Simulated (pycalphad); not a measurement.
An equivalent pycalphad script:

```python
from pycalphad import Database, equilibrium, calculate, variables as v
import numpy as np
db = Database('COST507.tdb')
comps = ['SN', 'AL', 'VA']
phases = ['BCT_A5', 'FCC_A1', 'LIQUID']
eq = equilibrium(db, comps, phases, {v.X('AL'): 0.734, v.T: np.arange(1600, 349, -25), v.P: 101325, v.N: 1}, output=['HM', 'SM'])
```

CALPHAD calculation (pycalphad, COST 507 light-alloy database (1999)), 1 atm. The data set is of 1999 and partly superseded. Amounts are mole fractions of atoms.

Results at three of the temperatures:

```
T = 1000.00 K, P = 101325 Pa, N = 1 mol of atoms
G = -52924 J/mol, H = 33585 J/mol, S = 86.51 J/(mol K)  (SER reference)
chemical potentials (J/mol): Sn -77815, Al -43903
phase             fraction      x(Sn)      x(Al)
LIQUID              1.0000     0.2660     0.7340
```

```
T = 750.00 K, P = 101325 Pa, N = 1 mol of atoms
G = -33418 J/mol, H = 16075 J/mol, S = 65.99 J/(mol K)  (SER reference)
chemical potentials (J/mol): Sn -49807, Al -27479
phase             fraction      x(Sn)      x(Al)
FCC_A1              0.6592     0.0011     0.9989
LIQUID              0.3408     0.7785     0.2215
```

```
T = 450.00 K, P = 101325 Pa, N = 1 mol of atoms
G = -16339 J/mol, H = 4011 J/mol, S = 45.22 J/(mol K)  (SER reference)
chemical potentials (J/mol): Sn -23978, Al -13571
phase             fraction      x(Sn)      x(Al)
FCC_A1              0.7327   9.57e-06     1.0000
BCT_A5              0.2673     0.9950     0.0050
```

Changes of the phase set, refined by bisection:

```tsv
T (°C)	phases above	phases below
591.9	liquid	fcc + liquid
229 ± 1	fcc + liquid	bct (Sn) + fcc
```

FCC_A1 is fcc; BCT_A5 is bct (Sn).
